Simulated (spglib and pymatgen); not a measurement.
Simulated powder pattern, Cu Kα, λ = 1.54184 Å (kinematic, ideal powder, no thermal factors, no anomalous dispersion; the 14 strongest lines at most, above 1 %, up to 2θ = 90°):

| 2θ (°) | I/Imax (%) |
|---|---|
| 19.64 | 33 |
| 21.92 | 51 |
| 27.98 | 57 |
| 29.91 | 100 |
| 32.19 | 23 |
| 32.31 | 61 |
| 35.43 | 23 |
| 42.79 | 23 |
| 43.42 | 22 |
| 43.60 | 22 |
| 48.11 | 30 |
| 50.33 | 24 |
| 53.48 | 20 |
| 54.71 | 22 |

Question: Pick the candidate that matches the pattern.
A) Tb3GaO6, Cmc2₁ (No. 36), a = 8.8789 Å, b = 11.1301 Å, c = 5.4308 Å, α = β = γ = 90.00°
B) TbPO4, P2₁/c (No. 14), a = 6.2687 Å, b = 6.7630 Å, c = 7.8892 Å, α = γ = 90.00°, β = 126.06°
C) TbScO3, Pnma (No. 62), a = 5.7302 Å, b = 7.9321 Å, c = 5.4396 Å, α = β = γ = 90.00°
D) Tb(P3Ru)4, Im-3 (No. 204), a = b = c = 8.0823 Å, α = β = γ = 90.00°

Answer: B, TbPO4, P2₁/c (No. 14), a = 6.2687 Å, b = 6.7630 Å, c = 7.8892 Å, α = γ = 90.00°, β = 126.06°

Other candidates: Tb(P3Ru)4, DFT-relaxed, Materials Project mp-13245; TbScO3, DFT-relaxed, Materials Project mp-31119; Tb3GaO6, DFT-relaxed, Materials Project mp-31112.

Structure: Materials Project mp-1190577, relaxed with DFT. By spglib and pymatgen, symprec 0.01 Å.
